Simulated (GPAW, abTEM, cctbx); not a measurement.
# K2Pt: the scripts behind a bonding study

Short scripts, each with its output. The structure was built from the fluorite structure type, with a starting volume within about 10 % of a database entry's, and then relaxed; it need not be the stable form.

### 1. Relax the structure

```text
cell
1.0
     0.000000000    3.901162244    3.901162244
     3.901162244    0.000000000    3.901162244
     3.901162244    3.901162244    0.000000000
Pt K
1 2
Direct
0.000000000 0.000000000 0.000000000
0.250000000 0.250000000 0.250000000
0.750000000 0.750000000 0.750000000
```

```python
from ase.constraints import FixSymmetry
from ase.filters import FrechetCellFilter
from ase.io import read, write
from ase.optimize import BFGS
from ase.parallel import parprint
from gpaw import GPAW, PW, FermiDirac

atoms = read("start.vasp")
atoms.set_constraint(FixSymmetry(atoms))
atoms.calc = GPAW(mode=PW(570), xc="PBE", kpts={"size": (4, 4, 4), "gamma": True},
                 occupations=FermiDirac(0.1), maxiter=120, symmetry={"tolerance": 1e-5}, txt="relax.txt")
BFGS(FrechetCellFilter(atoms), maxstep=0.15).run(fmax=0.03, steps=40)
parprint("cell  %.4f %.4f %.4f  %.2f %.2f %.2f" % tuple(atoms.cell.cellpar()))
parprint("volume %.3f A^3, largest force %.3f eV/A, largest stress %.2f GPa" % (atoms.get_volume(), abs(atoms.get_forces()).max(), 160.218 * abs(atoms.get_stress()).max()))
atoms.set_constraint()
write("relaxed.vasp", atoms, direct=True)
```

```console
$ OMP_NUM_THREADS=1 gpaw python run.py > gpaw.log
```

```text
      Step        Energy          fmax
BFGS:    0       -8.827818        0.161472
BFGS:    1       -8.828872        0.154385
BFGS:    2       -8.839506        0.010447
cell  5.4213 5.4213 5.4213  60.00 60.00 60.00
volume 112.665 A^3, largest force 0.000 eV/A, largest stress 0.04 GPa
```

Time: 48 s on 1 core of Intel(R) Xeon(R) Processor @ 2.80GHz (Skylake/Cascade Lake) (shared host), peak memory 0.22 GiB.

### 2. Build the all-electron density and subtract free atoms

```text
cell
1.0
     0.000000000    3.833415355    3.833415355
     3.833415355    0.000000000    3.833415355
     3.833415355    3.833415355    0.000000000
Pt K
1 2
Direct
0.000000000 0.000000000 0.000000000
0.250000000 0.250000000 0.250000000
0.750000000 0.750000000 0.750000000
```

```python
import numpy as np
from ase.io import read
from ase.units import Bohr
from gpaw import GPAW, PW, FermiDirac
from gpaw.calculator import GPAW as OldGPAW
from gpaw.mpi import serial_comm, world
from scipy.special import erfc
from scipy.spatial import cKDTree

atoms = read("cell.vasp")
atoms.calc = GPAW(mode=PW(450), xc="PBE", kpts={"size": (5, 5, 5), "gamma": True},
                 occupations=FermiDirac(0.1), maxiter=120, symmetry={"tolerance": 1e-5}, txt="scf.txt")
atoms.get_potential_energy()
rho = atoms.calc.get_all_electron_density(gridrefinement=2)
moments = atoms.get_magnetic_moments() if atoms.calc.get_number_of_spins() == 2 else np.zeros(len(atoms))
total = atoms.get_magnetic_moment() if moments.any() else 0.0
if world.rank == 0:
    free = OldGPAW(mode=PW(450), xc="PBE", txt=None, communicator=serial_comm)
    neutral = atoms.copy()
    neutral.set_initial_magnetic_moments(None)
    free.initialize(neutral)
    free.set_positions(neutral)
    drho = rho - free.get_all_electron_density(gridrefinement=2)
    # GPAW starts from confined atoms: exchange their smooth part for that of the datasets' free atoms
    h = np.stack(np.meshgrid(*[np.fft.fftfreq(n, 1 / n) for n in drho.shape], indexing="ij"), -1)
    gabs = np.linalg.norm(h @ atoms.cell.reciprocal(), axis=-1)
    tails = np.fft.fftn(free.get_pseudo_density(gridrefinement=2))
    g, form, v0 = np.linspace(0, gabs.max(), 1500), {}, 0
    for e in set(atoms.symbols):
        idx = atoms.symbols.search(e)
        d = free.setups[idx[0]].data
        r, w = d.rgd.r_g * Bohr, d.rgd.r_g**2 * d.rgd.dr_g
        j0 = np.sinc(2 * g[:, None] * r)
        smooth = sum(f * p**2 for f, p in zip(d.f_j, d.phit_jg)) + np.sqrt(4 * np.pi) * d.nct_g
        full = sum(f * p**2 for f, p in zip(d.f_j, d.phi_jg)) + np.sqrt(4 * np.pi) * d.nc_g
        phase = sum(np.exp(-2j * np.pi * h @ s) for s in atoms.get_scaled_positions()[idx])
        tails -= np.interp(gabs, g, j0 @ (smooth * w)) * phase * drho.size / atoms.get_volume()
        form[e] = j0 @ (full * w)
        v0 += 2 * np.pi / 3 * 14.3996 * (full * w * r**2).sum() * len(idx)  # V A^3
    tails *= 0.5 * erfc((gabs - 1.8) / 0.25)  # the tails differ at long wavelengths alone
    drho += np.fft.ifftn(tails).real  # crystal minus superposed spherical free atoms
    np.save("drho.npy", drho)
    dv = atoms.get_volume() / drho.size
    print("grid", drho.shape, " electrons %.3f" % (rho.sum() * dv), " moved by bonding %.3f e" % (abs(drho).sum() * dv / 2))
    pts = np.indices(drho.shape).reshape(3, -1).T / drho.shape @ atoms.cell
    shifts = (np.indices((3, 3, 3)).reshape(3, -1).T - 1) @ atoms.cell
    images = (atoms.positions[None] + shifts[:, None]).reshape(-1, 3)
    dist, idx = cKDTree(images).query(pts, k=4)
    out = drho.ravel()[dist[:, 0] > 0.5]
    print("deformation density beyond 0.5 A of the nuclei: max %.3f, min %.3f e/A^3" % (out.max(), out.min()))
    tie = dist < dist[:, :1] + 1e-4
    q = -np.bincount((idx % len(atoms))[tie], (drho.ravel()[:, None] / tie.sum(1, keepdims=True) * tie)[tie], len(atoms)) * dv
    print("atom        x       y       z   Voronoi charge  moment")
    for a, s, c, m in zip(atoms, atoms.get_scaled_positions(), q, moments):
        print("%-2s%-3d %7.4f %7.4f %7.4f %10.3f %10.2f" % (a.symbol, a.index + 1, *s, c, m))
    np.savez("free.npz", g=g, **form)
    print("mean inner potential of superposed free atoms %.3f V" % (v0 / atoms.get_volume()))
    print("total magnetic moment %.3f muB" % total)
```

```console
$ OMP_NUM_THREADS=1 gpaw python run.py > gpaw.log
```

```text
grid (54, 54, 54)  electrons 116.000  moved by bonding 0.755 e
deformation density beyond 0.5 A of the nuclei: max 0.060, min -0.127 e/A^3
atom        x       y       z   Voronoi charge  moment
Pt1    0.0000  0.0000  0.0000     -0.547       0.00
K 2    0.2500  0.2500  0.2500      0.273       0.00
K 3    0.7500  0.7500  0.7500      0.273       0.00
mean inner potential of superposed free atoms 11.912 V
total magnetic moment 0.000 muB
```

Time: 22 s.

### 3. Fourier-transform the difference

```python
from cctbx import adptbx, crystal, miller, xray
from cctbx.eltbx import tiny_pse
import numpy as np

cs = crystal.symmetry(unit_cell=(7.6668, 7.6668, 7.6668, 90, 90, 90), space_group_symbol='Hall: -F 4 2 3')  # Fm-3m
atoms = [  # label, site, U (iso, or U11 U22 U33 U12 U13 U23 in A^2), occupancy
    ("Pt1", (0, 0, 0), 0.0000, 1),
    ("K1", (0.25, 0.75, 0.75), 0.0000, 1),
]
xs = xray.structure(crystal_symmetry=cs)
for label, site, u, occ in atoms:
    u = adptbx.u_cif_as_u_star(cs.unit_cell(), u) if isinstance(u, tuple) else u
    xs.add_scatterer(xray.scatterer(label, site=site, u=u, occupancy=occ))
xs.scattering_type_registry(table="wk1995")
drho = np.load("drho.npy")
T = np.array([[-1, 1, 1], [1, -1, 1], [1, 1, -1]])  # conventional axes in terms of the primitive ones
dF = np.fft.ifftn(drho) * 450.65856  # electrons a conventional cell, indexed by primitive hkl
ms = miller.build_set(cs, anomalous_flag=False, d_min=0.9).sort("resolution")
iam = ms.structure_factors_from_scatterers(xs, algorithm="direct").f_calc()
p1 = xs.expand_to_p1()
z = np.array([tiny_pse.table(sc.scattering_type).atomic_number() for sc in p1.scatterers()])
x = np.array(p1.sites_frac())
free = np.load("free.npz")
print("static structure factors of the conventional cell: F in electrons, V (Mott-Bethe) in volts")
print("   h  k  l      d  |F| table  |F| free   |F| DFT   change   |V| free  |V| DFT  change %")
for h, d, table in list(zip(ms.indices(), ms.d_spacings().data(), iam.data()))[:16]:
    df = dF[tuple(np.rint(np.linalg.solve(T, h)).astype(int))]
    phase = np.exp(2j * np.pi * x @ h)
    f = sum(np.interp(1 / d, free["g"], free[sc.scattering_type]) * p for sc, p in zip(p1.scatterers(), phase))
    fz = (z * phase).sum()
    c = 14.3996 * d * d / (np.pi * cs.unit_cell().volume())
    v0, v1 = abs(fz - f) * c, abs(fz - f - df) * c
    print("%4d%3d%3d %7.4f %9.3f %9.3f %9.3f %8.3f %9.3f %8.3f %8s" % (h + (d, abs(table), abs(f), abs(f + df), abs(f + df) - abs(f), v0, v1, "%.1f" % (100 * (v1 / v0 - 1)) if v0 > 0.02 else "-")))
```

```console
$ python run.py
```

```text
static structure factors of the conventional cell: F in electrons, V (Mott-Bethe) in volts
   h  k  l      d  |F| table  |F| free   |F| DFT   change   |V| free  |V| DFT  change %
   1  1  1  4.4264   292.813   292.546   294.139    1.593     3.877    3.559     -8.2
   0  2  0  3.8334   160.904   160.569   161.230    0.661     0.085    0.184    116.3
   0  2  2  2.7106   383.747   383.608   383.470   -0.138     6.008    6.018      0.2
   1  3  1  2.3116   259.885   259.725   259.149   -0.576     2.841    2.872      1.1
   2  2  2  2.2132   153.193   152.959   152.253   -0.706     0.351    0.386     10.0
   0  4  0  1.9167   341.772   341.622   341.156   -0.466     4.573    4.590      0.4
   1  3  3  1.7589   239.009   238.735   238.336   -0.399     2.305    2.318      0.5
   0  4  2  1.7143   147.410   147.025   146.635   -0.389     0.388    0.400      3.0
   2  4  2  1.5650   313.165   312.995   312.747   -0.248     3.762    3.768      0.2
   3  3  3  1.4755   223.527   223.256   223.220   -0.036     1.965    1.966      0.0
   1  5  1  1.4755   223.527   223.256   222.991   -0.265     1.965    1.971      0.3
   0  4  4  1.3553   292.015   291.954   291.765   -0.189     3.214    3.218      0.1
   1  5  3  1.2959   211.178   211.020   210.965   -0.055     1.725    1.726      0.1
   2  4  4  1.2778   136.265   135.978   136.011    0.033     0.399    0.398     -0.1
   0  6  0  1.2778   136.265   135.978   135.918   -0.060     0.399    0.400      0.2
   0  6  2  1.2122   275.614   275.671   275.454   -0.216     2.815    2.818      0.1
```

Time: 0.49 s.

### 4. Propagate a plane wave with and without the bonding term

```python
import abtem
import numpy as np
from ase.build import make_supercell
from ase.io import read

abtem.config.set({"dask.lazy": False, "fft": "fftw", "diagnostics.progress_bar": False})
M = [[1, 1, -1], [-2, 2, 0], [0, 0, 2]]  # rows: x, y and beam direction in the primitive cell's axes
unit = make_supercell(read("cell.vasp"), M)
unit.set_cell(list(unit.cell.lengths()) + [90, 90, 90], scale_atoms=True)
unit.positions[:, 2] += 0.6777  # keeps atomic planes off the slice boundaries
unit.wrap()
slab = unit * (2, 2, 55)
print(slab.get_chemical_formula(), "| box %.2f x %.2f x %.2f A" % tuple(slab.cell.lengths()))

# change of the potential by bonding, from the DFT deformation density (Poisson's equation term by term)
drho = np.load("drho.npy")
prim = read("cell.vasp")
h = np.stack(np.meshgrid(*[np.fft.fftfreq(n, 1 / n) for n in drho.shape], indexing="ij"), -1).reshape(-1, 3).astype(int)
g2 = ((h @ prim.cell.reciprocal()) ** 2).sum(1)
keep = (g2 > 0) & (g2 < 2.5**2)
shape = (220, 310, 64)
vg = np.zeros(shape, complex)
hm = h[keep] @ np.array(M).T
move = np.exp(-2j * np.pi * hm[:, 2] * (0.6777 / unit.cell[2, 2] - 0.5 / shape[2]))  # the same shift, sampled at mid-points
vg[tuple(hm.T % np.array(shape)[:, None])] = -14.3996 / np.pi * (np.fft.fftn(drho).ravel() / drho.size)[keep] / g2[keep] * move
dV = np.fft.ifftn(vg).real * vg.size
dV = dV.reshape(220, 310, 8, 8).mean(3) * unit.cell[2, 2] / 8  # V A, projected in each slice
dV = np.tile(dV.transpose(2, 0, 1), (55, 2, 2))


def build(atoms):
    p = abtem.Potential(atoms, gpts=(440, 620), slice_thickness=[slab.cell[2, 2] / 440] * 440,
                        parametrization="lobato", projection="infinite", exit_planes=40).build()
    p.array[:] += BONDING * dV
    return p


sigmas = {'Pt': 0.059, 'K': 0.076}  # r.m.s. displacement along each axis, A
u = np.array([sigmas[s] for s in slab.symbols])[:, None]
rng = np.random.default_rng(318)


def potentials():
    for _ in range(3):  # frozen phonons, one configuration at a time
        atoms = slab.copy()
        atoms.positions += u * rng.standard_normal((len(atoms), 3))
        atoms.wrap()
        yield build(atoms)


for label, BONDING in (("IAM", 0.0), ("DFT", 1.0)):
    print("=====", label)
    rng = np.random.default_rng(318)  # the same displacements for both
    potential = build(slab)
    print("grid", potential.gpts, "slices", potential.num_slices)
    thickness = potential.exit_thicknesses
    wave = abtem.PlaneWave(energy=200000)
    dp = np.mean([wave.multislice(p).diffraction_patterns(max_angle="valid").array for p in potentials()], axis=0)
    hkl = [(0, 0, 0), (1, -1, 1), (0, 0, 2), (2, -2, 0), (1, -1, 3), (2, -2, 2), (3, -3, 1)]
    nx, ny = dp.shape[-2:]
    print("intensity of each beam, fraction of the incident wave")
    print("  t (A)" + "".join("%9s" % " ".join(map(str, h)) for h in hkl) + "  diffuse    total")
    grid = np.zeros((nx, ny), bool)
    grid[nx // 2 % 2::2, ny // 2 % 2::2] = True
    for t, a in list(zip(thickness, dp))[1:]:
        idx = [np.rint(np.array(M) @ np.linalg.solve([[-1, 1, 1], [1, -1, 1], [1, 1, -1]], h)).astype(int) for h in hkl]
        print("%7.1f" % t + "".join("%9.5f" % a[nx // 2 + i[0] * 2, ny // 2 + i[1] * 2] for i in idx) + "%9.4f%9.4f" % (a[~grid].sum(), a.sum()))
```

```console
$ python run.py
```

```text
K3520Pt1760 | box 15.33 x 21.69 x 596.34 A
===== IAM
grid (440, 620) slices 440
intensity of each beam, fraction of the incident wave
  t (A)    0 0 0   1 -1 1    0 0 2   2 -2 0   1 -1 3   2 -2 2   3 -3 1  diffuse    total
   54.2  0.74949  0.00223  0.01486  0.01842  0.00106  0.00831  0.00108   0.0319   0.9964
  108.4  0.45024  0.00367  0.05234  0.06224  0.00053  0.02259  0.00072   0.0548   0.9946
  162.6  0.21360  0.00404  0.10360  0.08668  0.00019  0.02849  0.00062   0.0903   0.9920
  216.9  0.20120  0.00544  0.12314  0.07729  0.00011  0.01491  0.00114   0.1220   0.9897
  271.1  0.38004  0.00633  0.09949  0.03905  0.00003  0.00543  0.00163   0.1472   0.9874
  325.3  0.56648  0.00751  0.04359  0.00749  0.00019  0.00235  0.00196   0.1645   0.9853
  379.5  0.61706  0.00884  0.00953  0.00599  0.00073  0.00427  0.00164   0.1788   0.9830
  433.7  0.48844  0.01023  0.02860  0.02250  0.00186  0.00591  0.00108   0.1944   0.9807
  487.9  0.28301  0.01240  0.07903  0.03027  0.00329  0.00578  0.00067   0.2132   0.9782
  542.1  0.14358  0.01501  0.11448  0.02605  0.00443  0.00897  0.00071   0.2370   0.9753
  596.3  0.14547  0.01756  0.10131  0.02245  0.00512  0.01005  0.00088   0.2588   0.9727
===== DFT
grid (440, 620) slices 440
intensity of each beam, fraction of the incident wave
  t (A)    0 0 0   1 -1 1    0 0 2   2 -2 0   1 -1 3   2 -2 2   3 -3 1  diffuse    total
   54.2  0.74969  0.00205  0.01531  0.01881  0.00111  0.00782  0.00103   0.0319   0.9964
  108.4  0.45324  0.00223  0.05382  0.06237  0.00072  0.02222  0.00062   0.0547   0.9946
  162.6  0.21910  0.00210  0.10450  0.08573  0.00045  0.02898  0.00048   0.0900   0.9921
  216.9  0.21390  0.00276  0.12256  0.07473  0.00044  0.01654  0.00085   0.1214   0.9899
  271.1  0.40451  0.00289  0.09705  0.03625  0.00019  0.00681  0.00122   0.1458   0.9877
  325.3  0.60278  0.00334  0.04134  0.00625  0.00005  0.00209  0.00155   0.1617   0.9858
  379.5  0.65966  0.00358  0.00960  0.00615  0.00004  0.00294  0.00131   0.1741   0.9837
  433.7  0.52633  0.00411  0.03151  0.02228  0.00028  0.00512  0.00088   0.1880   0.9817
  487.9  0.31424  0.00490  0.08472  0.02966  0.00075  0.00684  0.00058   0.2059   0.9794
  542.1  0.17505  0.00576  0.12234  0.02662  0.00134  0.01112  0.00066   0.2295   0.9768
  596.3  0.18969  0.00680  0.10960  0.02441  0.00194  0.01157  0.00085   0.2508   0.9743
```

Time: 3.9 min.

[Outputs are excerpts: Python notices, other lines and further rows are left out; steps that failed or that the build refused (PBEsol, TPSS) are not shown.]

[Logs are printed without paths, hosts, clocks, repeated set-up lines and the standing remarks that a program may print on its own settings, such as how far it seeks lower states.]
